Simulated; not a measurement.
BAs in Pnma

Space group Pnma (No. 62); a = 6.5398 Å, b = 3.4130 Å, c = 5.6822 Å, α = 90.00°, β = 90.00°, γ = 90.00°

| atom | site | symmetry | x | y | z |
|---|---|---|---|---|---|
| B | 4c | .m. | 0.1610 | 0.2500 | 0.4015 |
| As | 4c | .m. | 0.3355 | 0.2500 | 0.1084 |

**Question.** List all atoms of the conventional cell.

**Answer.** 8 atoms, in fractional coordinates:

| atom | x | y | z |
|---|---|---|---|
| B | 0.1610 | 0.2500 | 0.4015 |
| B | 0.3390 | 0.7500 | 0.9015 |
| B | 0.6610 | 0.2500 | 0.0985 |
| B | 0.8390 | 0.7500 | 0.5985 |
| As | 0.1645 | 0.7500 | 0.6084 |
| As | 0.3355 | 0.2500 | 0.1084 |
| As | 0.6645 | 0.7500 | 0.8916 |
| As | 0.8355 | 0.2500 | 0.3916 |

Relaxed structure: PBE+D3(BJ), not spin-polarised. This is a model phase: the elements were set into a structure type, and it need not exist. Analysis: spglib and pymatgen, 0.01 Å.
